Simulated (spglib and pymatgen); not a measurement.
## Sr₂Li₃NbN₄ in Pnnm

```cif
data_Li12N16Nb4Sr8
_chemical_formula_sum 'Li12 Sr8 Nb4 N16'
_space_group_name_H-M_alt 'Pnnm'
_space_group_IT_number 58
_space_group_name_Hall '-P 2 2n'
_cell_length_a 8.74823
_cell_length_b 9.03444
_cell_length_c 7.05628
_cell_angle_alpha 90.000
_cell_angle_beta 90.000
_cell_angle_gamma 90.000
loop_
_atom_site_label
_atom_site_type_symbol
_atom_site_symmetry_multiplicity
_atom_site_Wyckoff_symbol
_atom_site_fract_x
_atom_site_fract_y
_atom_site_fract_z
_atom_site_occupancy
Li1 Li 8 h 0.01780 0.36540 0.23750 1
Li2 Li 4 g 0.20530 0.42180 0.00000 1
Sr1 Sr 4 g 0.24330 0.75430 0.00000 1
Sr2 Sr 4 e 0.00000 0.00000 0.25950 1
Nb1 Nb 4 g 0.28550 0.13770 0.00000 1
N1 N 8 h 0.30200 0.01890 0.23480 1
N2 N 4 g 0.07210 0.22110 0.00000 1
N3 N 4 g 0.45330 0.28440 0.00000 1
```

### Question
Do the factor-group analysis of the Γ-point phonons.

### Answer
Point group mmm, 40 atoms in the primitive cell, 120 modes. Γ = 17Ag + 17B1g + 13B2g + 13B3g + 12Au + 12B1u + 18B2u + 18B3u. Acoustic: B1u + B2u + B3u. IR active: 11B1u + 17B2u + 17B3u. Raman active: 17Ag + 17B1g + 13B2g + 13B3g. Silent: 12Au. (Labels as in phonopy's character tables, standard setting.)

The structure is the DFT-relaxed one (GGA, GGA+U or r2SCAN) of Materials Project entry mp-541568. (spglib and pymatgen; tolerance 0.01 Å.)
